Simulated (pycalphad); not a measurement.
All values are pycalphad results on the COST 507 light-alloy database (1999) (1 atm), not direct measurements. The data set is of 1999 and partly superseded. Amounts are mole fractions of atoms.

**Question.** Give the equilibrium state of Al-1.354Zn-3.688Sn (wt.%) at 627 °C.

**Answer.** 
```
T = 900.00 K, P = 101325 Pa, N = 1 mol of atoms
G = -36452 J/mol, H = 18760 J/mol, S = 61.35 J/(mol K)  (SER reference)
chemical potentials (J/mol): Al -35906, Zn -76776, Sn -71460
phase             fraction      x(Al)      x(Zn)      x(Sn)
FCC_A1              0.8606     0.9941     0.0046     0.0013
LIQUID              0.1394     0.9325     0.0131     0.0544
```

**Question.** Give the equilibrium state of Al-1.354Zn-3.688Sn (wt.%) at 207 °C.

**Answer.** 
```
T = 480.00 K, P = 101325 Pa, N = 1 mol of atoms
G = -14962 J/mol, H = 4745 J/mol, S = 41.06 J/(mol K)  (SER reference)
chemical potentials (J/mol): Al -14782, Zn -29228, Sn -25906
phase             fraction      x(Al)      x(Zn)      x(Sn)
FCC_A1              0.9912     0.9941     0.0058   2.28e-05
BCT_A5              0.0088     0.0076   0.000831     0.9916
```

FCC_A1 is fcc; BCT_A5 is bct (Sn).
